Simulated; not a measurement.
**Bands, cutoff and cost in G0W0 for MoSi2N4/MoSi2N4 (MoSi2N4 type bilayer)**

How do accuracy and time trade against each other in G0W0 on MoSi2N4/MoSi2N4 (MoSi2N4 type bilayer)?

Program: an electronic-structure code. Level of theory: G0W0 on PBE, plane waves, PAW; PAW set soft_1. Results are calculated unless marked as measured.

### 1. The starting structure

The cell holds 14 atoms: 2 Mo, 8 N and 4 Si. Cell: a = 2.893 Å, b = 2.893 Å, c = 57.900 Å, α = 90.0°, β = 90.0°, γ = 120.0°. Regions: layer 1 (MoSi2N4), 7 atoms (1 Mo, 4 N and 2 Si); layer 2 (MoSi2N4), 7 atoms (1 Mo, 4 N and 2 Si). Vacuum lies along c.

Structure file:

```cif
data_structure
_symmetry_space_group_name_H-M 'P 1'
_symmetry_Int_Tables_number 1
_cell_length_a 2.8930
_cell_length_b 2.8930
_cell_length_c 57.9000
_cell_angle_alpha 90.000
_cell_angle_beta 90.000
_cell_angle_gamma 120.000
_cell_volume 419.67
loop_
_atom_site_label
_atom_site_type_symbol
_atom_site_fract_x
_atom_site_fract_y
_atom_site_fract_z
_atom_site_occupancy
Mo1 Mo 0.00000 0.00000 0.41048 1
N2 N 0.33333 0.66667 0.43195 1
N3 N 0.33333 0.66667 0.38900 1
Si4 Si 0.33333 0.66667 0.46199 1
Si5 Si 0.33333 0.66667 0.35895 1
N6 N 0.66667 0.33333 0.47078 1
N7 N 0.66667 0.33333 0.35013 1
Mo8 Mo 0.00000 0.00000 0.58952 1
N9 N 0.33333 0.66667 0.61100 1
N10 N 0.33333 0.66667 0.56805 1
Si11 Si 0.33333 0.66667 0.64105 1
Si12 Si 0.33333 0.66667 0.53801 1
N13 N 0.66667 0.33333 0.64987 1
N14 N 0.66667 0.33333 0.52922 1
```

The structure was relaxed with PBE-D3(BJ). The runs that relaxed it are not among those shown. The Coulomb interaction is cut off across the vacuum.

### 2. 156 empty bands, screening to 30 eV

Now the one-shot GW correction: screening in the RPA, then the self-energy of the levels asked for. This step takes PAW set soft_1 files.

input.yaml reads:

```yaml
crystal:
  lattice:
    - [2.8930144177, 0.0, 0.0]
    - [-1.4465072088, 2.5054239792, 0.0]
    - [0.0, 0.0, 57.9]
  atoms:
    - { symbol: Mo, position: [0.0, 0.0, 0.4104804936] }
    - { symbol: "N", position: [0.3333333333, 0.6666666667, 0.4319520247] }
    - { symbol: "N", position: [0.3333333333, 0.6666666667, 0.3890019749] }
    - { symbol: Si, position: [0.3333333333, 0.6666666667, 0.4619885964] }
    - { symbol: Si, position: [0.3333333333, 0.6666666667, 0.3589549054] }
    - { symbol: "N", position: [0.6666666667, 0.3333333333, 0.4707827309] }
    - { symbol: "N", position: [0.6666666667, 0.3333333333, 0.3501284131] }
    - { symbol: Mo, position: [0.0, 0.0, 0.5895195064] }
    - { symbol: "N", position: [0.3333333333, 0.6666666667, 0.6109980251] }
    - { symbol: "N", position: [0.3333333333, 0.6666666667, 0.5680479753] }
    - { symbol: Si, position: [0.3333333333, 0.6666666667, 0.6410450946] }
    - { symbol: Si, position: [0.3333333333, 0.6666666667, 0.5380114036] }
    - { symbol: "N", position: [0.6666666667, 0.3333333333, 0.6498715869] }
    - { symbol: "N", position: [0.6666666667, 0.3333333333, 0.5292172691] }
  periodic: [true, true, false]
kpoints:
  mp_grid: { grid: [6, 6, 1] }
hamiltonian:
  xc: pbe
  pseudopotentials: { kind: paw, paw: { folder: soft_1 } }
scf:
  occupations: { method: fixed }
gw:
  n_empty_bands: 156
  ecut_chi: 30
  qp_bands: [v4, c4]
  qp_kpoints: band_edges
  screening: { model: contour_deformation }
```

Launch:

```bash
dft run input.yaml --threads 8 --pin off --max-ram 17510MiB --backend cpu --events-out ev --progress --plain --runs-dir out
```

Numbers of over 12 decimals in the logs are rounded to 6 here.

The program printed:

```text
Engine: dft, aarch64-unknown-linux-gnu
Pseudopotentials: kind: paw
Pseudopotential: Mo, paw, valence charge 14, recommended cutoff 420 eV (normal), soft_1/Mo.paw
Pseudopotential: N, paw, valence charge 5, recommended cutoff 420 eV (normal), soft_1/N.paw
Pseudopotential: Si, paw, valence charge 4, recommended cutoff 420 eV (normal), soft_1/Si.paw
Functional definition: PBE
  parameter kappa = 0.804
  parameter beta = 0.066725
  exchange = pbe_x(kappa = kappa, mu = beta*pi^2/3)
  correlation = pbe_c(beta = beta)
Crystal: 14 atoms, lattice volume = 419.672 Å³
Basis set: ecut = 420 eV, 8173 PW (Γ)
Bands: 56, of which v1, the nominal top of the filled ones, is band 42 counted from 1 (41 counted from 0)
Symmetry: 12 space group operations
Space group: P-6m2 (ITA 187), of the structure as read, at distance tolerance 7.5e-5 Å
k-points: 7 of 36 (time reversal used)
Non-local potential: Mo, projectors of the file, l = 0: 3, l = 1: 2, l = 2: 2, l = 3: 1
Non-local potential: N, projectors of the file, l = 0: 2, l = 1: 2, l = 2: 1
Non-local potential: Si, projectors of the file, l = 0: 2, l = 1: 2, l = 2: 1
PAW form: soft (Blöchl's): semilocal exchange-correlation on the pseudo side does not see the compensation charge
PAW one-centre angular grid: Mo, 590 points (default); XC on 64 Gauss nodes
PAW one-centre angular grid: N, 110 points (default); XC on 64 Gauss nodes
PAW one-centre angular grid: Si, 110 points (default); XC on 64 Gauss nodes
Initial density: superposition of atomic densities (neutral atoms: chi_scale 0, normalization atom)
Initial wavefunctions: pseudopotential atomic-orbital guess
Functional: x = pbe(κ = 0.804, μ = 0.219515), c = pbe(β = 0.066725)
SCF iter   1: F=—  HF=-15559.690593 eV  |F-HF|=—  |Δ(HF+E_count)|=         —  Δρ=1.21e-1  dr2=7.32e1  ethr=3.10e-3  ⟨swp⟩=7.4  Hψ=2293  notcnv=0  defer=78
preconditioner: auto → Resta (q_TF=auto, 2.087 Å⁻¹)  ε∞=2.2  [insulator: Δε(μ)=1.916 eV  Ē_g=13.766 eV  n_scr=38 (ndim 8)  ℏωp=14.9 eV  f_vac=0.638  ε∞_Penn≈2.2  vacuum switching on, ρ_ref=1.4e-2 e/Å³]
SCF iter   2: F=—  HF=-15544.735101 eV  |F-HF|=—  |Δ(HF+E_count)|=    1.50e1  Δρ=7.08e-2  dr2=3.18e1  ethr=3.10e-3  ⟨swp⟩=5.9  Hψ=1530  notcnv=0  defer=77
SCF iter   3: F=—  HF=-15540.698783 eV  |F-HF|=—  |Δ(HF+E_count)|=    4.04e0  Δρ=2.58e-2  dr2=3.06e0  ethr=3.10e-3  ⟨swp⟩=5.0  Hψ=996  notcnv=0  defer=77
SCF iter   4: F=—  HF=-15540.163893 eV  |F-HF|=—  |Δ(HF+E_count)|=   5.35e-1  Δρ=1.14e-2  dr2=3.23e-1  ethr=3.10e-3  ⟨swp⟩=2.7  Hψ=609  notcnv=0  defer=78
SCF iter   5: F=—  HF=-15540.206474 eV  |F-HF|=—  |Δ(HF+E_count)|=   4.26e-2  Δρ=4.95e-3  dr2=1.49e-1  ethr=3.84e-4  ⟨swp⟩=3.1  Hψ=779  notcnv=0  defer=80
SCF iter   6: F=—  HF=-15540.185256 eV  |F-HF|=—  |Δ(HF+E_count)|=   2.12e-2  Δρ=2.47e-3  dr2=3.94e-2  ethr=1.78e-4  ⟨swp⟩=3.0  Hψ=684  notcnv=0  defer=81
SCF iter   7: F=—  HF=-15540.184303 eV  |F-HF|=—  |Δ(HF+E_count)|=   9.53e-4  Δρ=1.16e-3  dr2=2.48e-2  ethr=4.69e-5  ⟨swp⟩=3.6  Hψ=775  notcnv=0  defer=82
SCF iter   8: F=—  HF=-15540.181350 eV  |F-HF|=—  |Δ(HF+E_count)|=   2.95e-3  Δρ=3.62e-4  dr2=1.27e-3  ethr=2.95e-5  ⟨swp⟩=3.1  Hψ=592  notcnv=0  defer=82
SCF iter   9: F=—  HF=-15540.181575 eV  |F-HF|=—  |Δ(HF+E_count)|=   2.25e-4  Δρ=1.57e-4  dr2=1.76e-4  ethr=1.51e-6  ⟨swp⟩=3.0  Hψ=814  notcnv=0  defer=82
SCF iter  10: F=—  HF=-15540.181562 eV  |F-HF|=—  |Δ(HF+E_count)|=   1.30e-5  Δρ=5.39e-5  dr2=2.14e-5  ethr=2.10e-7  ⟨swp⟩=3.0  Hψ=715  notcnv=0  defer=82
SCF iter  11: F=—  HF=-15540.181559 eV  |F-HF|=—  |Δ(HF+E_count)|=   3.15e-6  Δρ=2.92e-5  dr2=3.95e-6  ethr=2.54e-8  ⟨swp⟩=3.7  Hψ=841  notcnv=0  defer=77
SCF iter  12: F=—  HF=-15540.181558 eV  |F-HF|=—  |Δ(HF+E_count)|=   4.01e-7  Δρ=1.05e-5  dr2=5.06e-7  ethr=4.71e-9  ⟨swp⟩=3.1  Hψ=712  notcnv=0  defer=77
SCF iter  13: F=-15540.181558 eV  HF=-15540.181558 eV  |F-HF|=2.39e-8  |Δ(HF+E_count)|=   6.72e-8  Δρ=3.17e-6  dr2=4.17e-8  ethr=1.19e-10  ⟨swp⟩=26.4  Hψ=3029  notcnv=0
SCF 1 converged in 13 iterations: F = -15540.181558 eV  dr2 = 4.17e-8
  greatest PAW one-centre occupation: 0.999 electrons in one spin orbital (limit 2), on the Mo atom at site 7 (counted from 0), in its partial waves of l = 0
NSCF: frozen V_eff on 7 k-points
G₀W₀ screening: q 1/7
[... further progress lines ...]
SCF converged after 13 iterations
Free energy (F): -15540.181558 eV
Harris-Foulkes:  -15540.181558 eV  (|F-HF|=2.39e-8)
Internal energy: -15540.181558 eV  (E = F + TS)
E sigma→0 (E₀):  -15540.181558 eV
Fermi energy:    -5.350088 eV
--- Per-component energies (eV) ---
  E_band       = -1629.494607
  E_kinetic    = 2075.214040
  E_local      = -706937.296989  (includes V_loc(G=0)·N_el)
  E_nonlocal   = 656.479003
  E_hartree    = 352155.280207
  E_xc         = -1064.054432
  E_vxc        = -1246.990304  (∫ρ·V_xc dr)
  E_paw        = -9494.511254  (= ΣΔE_a)
  E_vpaw       = -487.477935  (= ΣTr[D̂ρ^β])
  E_aug_tail   = 0.007266  (compensation charges beyond the density's cutoff)
  E_ewald      = 347068.700602
  E_smearing   = -0.000000  (= −TS)
  E_closure    = -0.000000  (closes the sum)
  Σ components = -15540.181558   (vs F -15540.181558, Δ=0.00e0)
--- Band table (eV; the first three rows and the last of 7) ---
  k-point 0: bands = [... 38 lower, -7.8428, -7.5485, -5.4125, -5.3501, -2.5646, -2.5646, -2.5643, -2.5643, ... 10 higher]
  k-point 1: bands = [... 38 lower, -7.6310, -7.4749, -5.9837, -5.9726, -2.7499, -2.6786, -2.6403, -2.6399, ... 10 higher]
  k-point 2: bands = [... 38 lower, -7.6452, -7.4303, -6.6413, -6.6036, -2.5350, -2.5343, -2.5213, -2.4665, ... 10 higher]
  k-point 6: bands = [... 38 lower, -7.6625, -7.4935, -5.7118, -5.6885, -3.5986, -3.5986, -1.3032, -1.2688, ... 10 higher]
  ° read free of the cell's end (the report's vacuum.weakly_bound_levels)
--- G₀W₀: contour deformation, 6 samples at zero and on the imaginary axis and 2 off it, 36 q-points, 156 empty bands' worth ---
  eigenvalues of the whole cell's RPA ε∞ on this k-mesh (on a slab, of 1 + 4πα/V) = 1.2648, 3.8737, 3.8737; static W/v taken at q = 0 is 0.352531
  bands read: the sum over 198 bands ends inside a degenerate multiplet in 1 slot, whose members it reads at an even weight; the widest, k=0: bands 198 to 199 (counted from 1) at 1/2 each
  gw.qp_kpoints: band_edges: 6 of 7 stored k-points solved, in 1 pass; an edge of the gap read off the rows below is read off those points alone
    valence top: of the k-points left out ik 4 came nearest to being solved in a further pass, in band 42 (counted from 1, as in the quasiparticle table): it holds the edge there only if its correction is more favourable than any solved in that band by at least 1.241 eV; those differ by 0.304 eV
    conduction bottom: of the k-points left out ik 4 came nearest to being solved in a further pass, in band 43 (counted from 1, as in the quasiparticle table): it holds the edge there only if its correction is more favourable than any solved in that band by at least 0.530 eV; those differ by 0.506 eV
  `?` marks the rows in doubt; gw_qp.tsv's column doubts and the gw_qp event give each row's grounds
    ik  band        ε_KS         Σx   Σc(E_QP)       V_xc       Z   E_QP_lin       E_QP  E_QP is
     0    39     -7.8428   -21.0723     3.7794   -17.1983  0.7682    -7.9376    -7.9373  root
     0    40     -7.5485   -21.4218     3.7964   -17.5916  0.7718    -7.5823    -7.5823  root
     0    41     -5.4125   -20.9615     1.7406   -19.8688  0.7690    -4.7698    -4.7646  root
     0    42     -5.3501   -21.1029     1.7820   -19.9830  0.7697    -4.6932    -4.6879  root
     0    43     -2.5646   -15.2346    -3.4550   -20.2126  0.7636    -0.9584    -1.0415  root
     0    44     -2.5646   -15.2346    -3.4550   -20.2126  0.7636    -0.9584    -1.0415  root
     0    45     -2.5643   -15.2358    -3.4548   -20.2138  0.7636    -0.9580    -1.0411  root
     0    46     -2.5643   -15.2358    -3.4548   -20.2138  0.7636    -0.9580    -1.0411  root
     1    39     -7.6310   -21.5502     3.8089   -17.8189  0.7677    -7.5536    -7.5535  root
     1    40     -7.4749   -21.6626     3.8133   -17.9065  0.7700    -7.4178    -7.4177  root
     1    41     -5.9837   -20.9183     2.0532   -19.4688  0.7638    -5.3852    -5.3800  root
     1    42     -5.9726   -20.9246     2.0575   -19.4695  0.7642    -5.3753    -5.3701  root
     1    43     -2.7499   -14.6078    -3.4584   -19.4695  0.7720    -1.2886    -1.3466  root
     1    44     -2.6786   -14.8710    -3.4530   -19.7616  0.7695    -1.1749    -1.2410  root
     1    45     -2.6403   -15.4767    -3.5200   -20.5293  0.7638    -1.0243    -1.1077  root
     1    46     -2.6399   -15.4781    -3.5199   -20.5307  0.7638    -1.0237    -1.1072  root
     2    39     -7.6452   -21.1785     3.8168   -17.2787  0.7669    -7.7283    -7.7281  root
     2    40     -7.4303   -21.4410     3.8042   -17.5943  0.7700    -7.4729    -7.4728  root
     2    41     -6.6413   -20.2686     2.2155   -18.5291  0.7615    -6.1691    -6.1653  root
     2    42     -6.6036   -20.3842     2.2663   -18.5899  0.7623    -6.1353    -6.1316  root
     2    43     -2.5350   -16.3008    -3.9234   -21.8203  0.7593    -0.8344    -0.9388  root ?
     2    44     -2.5343   -16.3029    -3.9234   -21.8227  0.7593    -0.8336    -0.9380  root ?
     2    45     -2.5213   -14.2552    -3.7203   -19.3965  0.7696    -1.0341    -1.1003  root
     2    46     -2.4665   -14.6542    -3.7225   -19.8287  0.7663    -0.9402    -1.0145  root
     3    39     -7.3436   -21.7507     3.6654   -18.4747  0.7614    -6.9569    -6.9541  root
     3    40     -7.1930   -21.5856     3.8681   -17.6355  0.7721    -7.2751    -7.2749  root
[...]
5    43     -2.7967   -16.8616    -3.4443   -21.8455  0.7596    -1.1717    -1.2571  root
     5    44     -2.7874   -16.9206    -3.4448   -21.9094  0.7592    -1.1561    -1.2433  root
     5    45     -1.6617   -15.4857    -4.4574   -21.4893  0.7506    -0.0079    -0.1156  root ?
     5    46     -1.6477   -16.7634    -4.5151   -22.8741  0.7419     0.0780    -0.0522  root ?
     6    39     -7.6625   -21.0114     3.6736   -17.1528  0.7667    -7.8482    -7.8475  root
     6    40     -7.4935   -21.1600     3.6314   -17.4092  0.7710    -7.6132    -7.6129  root
     6    41     -5.7118   -20.8800     1.6486   -19.9751  0.7714    -4.9745    -4.9681  root
     6    42     -5.6885   -20.9573     1.6923   -20.0058  0.7717    -4.9540    -4.9477  root
     6    43     -3.5986   -17.2281    -2.8387   -21.5659  0.7651    -2.0318    -2.0995  root
     6    44     -3.5986   -17.2281    -2.8387   -21.5659  0.7651    -2.0318    -2.0995  root
     6    45     -1.3032   -15.8953    -4.6482   -22.0582  0.7417     0.3239     0.2114  root ?
     6    46     -1.2688   -16.1718    -4.6814   -22.3836  0.7388     0.3811     0.2616  root ?
```

Wall time 58 s (8 threads of Arm Neoverse V2, shared host); peak memory 3.3 GiB.

This step gave:

```
bands summed                                 : 198
plane waves in the screening matrix          : 189
q-points in the mesh                         : 36
G0W0 gap on the mesh                         : 2.588 eV
k of the valence top                         : 0, 0, 0
k of the conduction bottom                   : 0.3333, 0.3333, 0
starting gap on the mesh                     : 1.752 eV
Z at the valence top                         : 0.7697
Z at the conduction bottom                   : 0.7651
least direct G0W0 gap on the computed points : 2.848 eV
```

The gap on the mesh goes from 1.75 eV to 2.59 eV, a correction of +0.84 eV. Between the two edge states, bare exchange in place of the xc potential would open the gap by 5.46 eV, and correlation takes back 4.62 eV.

### 3. 388 empty bands, screening to 55 eV

Bands and screening cutoff are moved together, since each hides the error of the other.

input.yaml, as its differences from that of step 2:

```diff
@@ -28,5 +28,6 @@
   occupations: { method: fixed }
+  convergence: { dr2_threshold: 1.0e-10 }
 gw:
-  n_empty_bands: 156
-  ecut_chi: 30
+  n_empty_bands: 388
+  ecut_chi: 55.0
   qp_bands: [v4, c4]
```

The program printed:

```text
[...]
Crystal: 14 atoms, lattice volume = 419.672 Å³
Basis set: ecut = 420 eV, 8173 PW (Γ)
Bands: 56, of which v1, the nominal top of the filled ones, is band 42 counted from 1 (41 counted from 0)
Symmetry: 12 space group operations
[...]
k-points: 7 of 36 (time reversal used)
[...]
SCF iter   1: F=—  HF=-15559.690593 eV  |F-HF|=—  |Δ(HF+E_count)|=         —  Δρ=1.21e-1  dr2=7.32e1  ethr=3.10e-3  ⟨swp⟩=7.4  Hψ=2293  notcnv=0  defer=78
[...]
SCF iter  17: F=-15540.181558 eV  HF=-15540.181558 eV  |F-HF|=9.86e-10  |Δ(HF+E_count)|=   1.01e-9  Δρ=5.83e-8  dr2=2.63e-11  ethr=1.00e-12  ⟨swp⟩=2.7  Hψ=1072  notcnv=0
SCF 1 converged in 17 iterations: F = -15540.181558 eV  dr2 = 2.63e-11
[...]
NSCF: frozen V_eff on 7 k-points
G₀W₀ screening: q 1/7
[... further progress lines ...]
SCF converged after 17 iterations
Free energy (F): -15540.181558 eV
[...]
Internal energy: -15540.181558 eV  (E = F + TS)
E sigma→0 (E₀):  -15540.181558 eV
Fermi energy:    -5.350166 eV
[...]
--- Band table (eV; the first three rows and the last of 7) ---
  k-point 0: bands = [... 38 lower, -7.8428, -7.5486, -5.4126, -5.3502, -2.5647, -2.5647, -2.5644, -2.5644, ... 10 higher]
  k-point 1: bands = [... 38 lower, -7.6311, -7.4751, -5.9838, -5.9726, -2.7499, -2.6787, -2.6404, -2.6400, ... 10 higher]
  k-point 2: bands = [... 38 lower, -7.6453, -7.4304, -6.6413, -6.6037, -2.5350, -2.5344, -2.5213, -2.4666, ... 10 higher]
  k-point 6: bands = [... 38 lower, -7.6625, -7.4936, -5.7119, -5.6886, -3.5986, -3.5986, -1.3032, -1.2689, ... 10 higher]
  ° read free of the cell's end (the report's vacuum.weakly_bound_levels)
[...]
0    39     -7.8428   -21.0723     3.6773   -17.1983  0.7594    -8.0404    -8.0396  root
     0    40     -7.5486   -21.4218     3.6860   -17.5916  0.7622    -7.6932    -7.6928  root
     0    41     -5.4126   -20.9615     1.3967   -19.8688  0.7611    -5.1098    -5.1086  root
     0    42     -5.3502   -21.1029     1.4401   -19.9830  0.7615    -5.0312    -5.0299  root
     0    43     -2.5647   -15.2346    -3.8079   -20.2126  0.7529    -1.3585    -1.3945  root
     0    44     -2.5647   -15.2346    -3.8079   -20.2126  0.7529    -1.3585    -1.3945  root
     0    45     -2.5644   -15.2358    -3.8077   -20.2138  0.7529    -1.3582    -1.3941  root
     0    46     -2.5644   -15.2358    -3.8077   -20.2138  0.7529    -1.3582    -1.3941  root
[...]
6    43     -3.5986   -17.2280    -3.2416   -21.5659  0.7565    -2.4771    -2.5024  root
     6    44     -3.5986   -17.2280    -3.2416   -21.5659  0.7565    -2.4771    -2.5024  root
     6    45     -1.3032   -15.8953    -5.0264   -22.0581  0.7334    -0.1158    -0.1668  root
     6    46     -1.2689   -16.1717    -5.0611   -22.3836  0.7304    -0.0640    -0.1182  root
```

Elapsed: 3.4 min, on 8 threads; peak memory 7.7 GiB.

Numbers from this step:

| Item | Value |
| --- | --- |
| bands summed | 430 |
| plane waves in the screening matrix | 389 |
| q-points in the mesh | 36 |
| G0W0 gap on the mesh | 2.528 eV |
| k of the valence top | 0, 0, 0 |
| k of the conduction bottom | 0.3333, 0.3333, 0 |
| starting gap on the mesh | 1.752 eV |
| Z at the valence top | 0.7615 |
| Z at the conduction bottom | 0.7565 |
| least direct G0W0 gap on the computed points | 2.824 eV |

Against the run with 6×6×1 mesh, 156 empty bands, screening to 30 eV, PAW set soft_1 files, the gap moves by −0.06 eV.

### 4. The runs together

Times are wall times on 8 threads of Arm Neoverse V2, shared host, good to a factor of about two.

```csv
mesh,files,frequency,bands summed,cutoff (eV),start (eV),G0W0 (eV),time,host memory (GiB)
6×6×1,PAW set soft_1,contour deformation,198,30,1.752,2.588,58 s,3.3
6×6×1,PAW set soft_1,contour deformation,430,55,1.752,2.528,3.4 min,7.7
```

How the two edges are built up, in eV (the quasiparticle level is the starting level plus Σx plus Σc less Vxc):

```csv
run,edge,start,Σx,Σc,Vxc,Z,QP
198 bands,valence top,-5.35,-21.10,1.78,-19.98,0.77,-4.69
198 bands,conduction bottom,-3.60,-17.23,-2.84,-21.57,0.77,-2.10
430 bands,valence top,-5.35,-21.10,1.44,-19.98,0.76,-5.03
430 bands,conduction bottom,-3.60,-17.23,-3.24,-21.57,0.76,-2.50
```

### 5. Results

* 198 bands, 30 eV: 2.588 eV
* 430 bands, 55 eV: 2.528 eV
* estimated limit in bands and cutoff: 2.48 eV
* mesh and start: 6×6×1, PBE

**Reading.** A line in one over the bands through the two rungs gives 2.48 eV, −0.05 eV from the top rung; with two points alone it is an unchecked estimate. The rungs stand 0.11 eV (198 bands) and 0.05 eV (430 bands) from it. From 198 to 430 bands the gap moves by −0.06 eV while the time grows 3.5-fold. Σc changes by −0.34 eV at the valence top and −0.40 eV at the conduction bottom, so the levels themselves move more than the gap between them. The mesh in the plane is coarse for a sheet; gap and any exciton binding can still move on denser ones. The many-body steps are scalar-relativistic: spin-orbit coupling is not in them.

[Paths, hosts, dates, memory and timing lines, banners, echoed tables and standing remarks are left out of the program output.]

[Logs are printed without paths, hosts, clocks, repeated set-up lines and the standing remarks that a program may print on its own settings, such as how far it seeks lower states.]

[Runs of the session that timed out or met a known fault of the program may be left out.]

[Cells called generated may have been cut or substituted from an entry of the Crystallography Open Database or the Materials Project.]

[Hosts, paths, dates, database ids (printed as entryN), source tags and the programs' standing remarks are cut or masked in the printed files.]
